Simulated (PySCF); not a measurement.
Gas-phase reaction: 2 SiBr2 + HCl + 3 SiH4 = 4 SiH3Br + SiHCl

Computed with PySCF and rigid-rotor harmonic-oscillator thermochemistry at 1 bar. † marks an energy on the PBE0/def2-TZVP geometry and frequencies. MP2 and CCSD(T) freeze the core. All species are closed-shell singlets. B3LYP is the form with VWN-RPA correlation. Br: all electrons, no relativistic terms. SiHCl: computed as isolated molecules; such fragments, hydroxides, amides, oligomers or adducts are transient or little studied in the gas. MP2 isn't extrapolated to the basis-set limit. CCSD(T) isn't extrapolated to the basis-set limit.

```csv
level,"ΔH°(298 K), kJ"
B3LYP/def2-TZVP†,-135
CCSD(T)/def2-TZVPP†,-157
HF/def2-TZVP†,…
MP2/def2-TZVPP†,…
PBE0/def2-SVP†,-145
ωB97M-V/def2-TZVP†,…
```

Q: Some entries are withheld; supply them.

A: 
- HF/def2-TZVP†, ΔH°(298 K), kJ: -197
- MP2/def2-TZVPP†, ΔH°(298 K), kJ: -172
- ωB97M-V/def2-TZVP†, ΔH°(298 K), kJ: -155
